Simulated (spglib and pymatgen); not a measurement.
Space group I4₁32 (No. 214); a = b = c = 12.5052 Å, α = β = γ = 90.00°

```json
[
 {"atom": "Ca", "site": "24g", "symmetry": "..2", "x": "0.1098", "y": "0.3598", "z": "0.1250"},
 {"atom": "As", "site": "8a", "symmetry": ".32", "x": "0.1250", "y": "0.1250", "z": "0.1250"},
 {"atom": "I", "site": "24h", "symmetry": "..2", "x": "0.1218", "y": "0.1282", "z": "0.6250"}
]
```

Primitive lattice vectors (Å):
```
-6.2526   6.2526   6.2526
 6.2526  -6.2526   6.2526
 6.2526   6.2526  -6.2526
```

Task: Compute the reciprocal basis b1, b2, b3 (a_i·b_j = 2π δ_ij).

Result: rows in 1/Å:
```
0.0000  0.5024  0.5024
0.5024  0.0000  0.5024
0.5024  0.5024  0.0000
```

Zone volume 0.2537 Å⁻³.

Task: Reduce the Γ-centred 4×4×4 Monkhorst–Pack mesh by symmetry and time reversal: how many points are left?

Result: 8 of 64.

Task: Give a standard band path and its points in this reciprocal basis.

Result: This is not unique; one that fits is the path of Hinuma et al. (seekpath, lattice type cI1): Γ–H, H–N, N–Γ, Γ–P, P–H, P–N.

```csv
point,k1,k2,k3
Γ,0.0000,0.0000,0.0000
H,0.5000,-0.5000,0.5000
N,0.0000,0.0000,0.5000
P,0.2500,0.2500,0.2500
```

Structure: Materials Project mp-1214087, relaxed with DFT. Worked out with spglib and pymatgen to 0.01 Å.
